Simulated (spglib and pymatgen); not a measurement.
**CdIBr in R3m**

Space group R3m, hexagonal axes (No. 160); a = b = 4.175 Å, c = 40.621 Å, α = β = 90.00°, γ = 120.00°

| atom | site | symmetry | x | y | z |
|---|---|---|---|---|---|
| Cd | 3a | 3m | 0.0000 | 0.0000 | 0.7120 |
| Cd | 3a | 3m | 0.0000 | 0.0000 | 0.2119 |
| I | 3a | 3m | 0.0000 | 0.0000 | 0.0023 |
| I | 3a | 3m | 0.0000 | 0.0000 | 0.8355 |
| Br | 3a | 3m | 0.0000 | 0.0000 | 0.5824 |
| Br | 3a | 3m | 0.0000 | 0.0000 | 0.4159 |

**Question.** Do the factor-group analysis of the Γ-point phonons.

**Answer.** Point group 3m, 6 atoms in the primitive cell, 18 modes. Γ = 6A1 + 6E. Acoustic: A1 + E. IR active: 5A1 + 5E. Raman active: 5A1 + 5E. Silent: none. (Labels as in phonopy's character tables, standard setting.)

Coordinates from mp-1025115 of the Materials Project (computed, not measured). Worked out with spglib and pymatgen to 0.01 Å.
